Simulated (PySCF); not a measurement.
The numbers are results of PBE0-D3(BJ)/def2-TZVP // PBE0-D3(BJ)/def2-SVP (PySCF), not measurements. All species are isolated molecules in the gas phase. One relaxed conformer stands for a flexible species; it need not be the lowest. Excitations are Tamm–Dancoff values on a coarser integration grid. The basis has no diffuse functions, so Rydberg states are missing or too high.

Reference species: [Ga(H)3(O(CH3)2)] (neutral, multiplicity 1).

```json
{
 "S1 oscillator strength": "0.004",
 "S1–T1 gap (TDA)": "0.46 eV"
}
```

Changed species: [Ga(H)3(N(CH3)3)] (adduct with N(CH3)3; the reference has adduct with O(CH3)2).

What does the change do to the S1 oscillator strength and S1–T1 gap (TDA)?

the S1 oscillator strength hardly moves; the S1–T1 gap (TDA) decreases by 0.02 eV, to 0.44 eV.
